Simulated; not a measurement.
Isomers of C2H3NO. Gas-phase values, no solvent. One relaxed conformer stands for each flexible species; it need not be the lowest. Strings in code marks are SMILES.

Quantity: electronic energy of isomers of C2H3NO relative to `[H]/N=C/C=O` (N–C–C–O torsion 180°), in kJ/mol. The restricted reference of `[H]/N=C/C=O` and `C=NC=O` is unstable towards unrestricted orbitals.

A: `C=NC=O` (C–N–C–O torsion 67°)
B: `COC#N`
C: `NC=C=O`
D: `[H]/N=C1/CO1`
E: `NC#CO`

Problem. Order them by electronic energy of isomers of C2H3NO relative to `[H]/N=C/C=O` (N–C–C–O torsion 180°) (lowest first) at the level frozen-core CCSD(T)/6-31g // B3LYP-D3(BJ)/def2-TZVP.

Solution. A (7.49 kJ/mol), B (33.25 kJ/mol), C (56.6 kJ/mol), D (147.0 kJ/mol), E (174.5 kJ/mol)
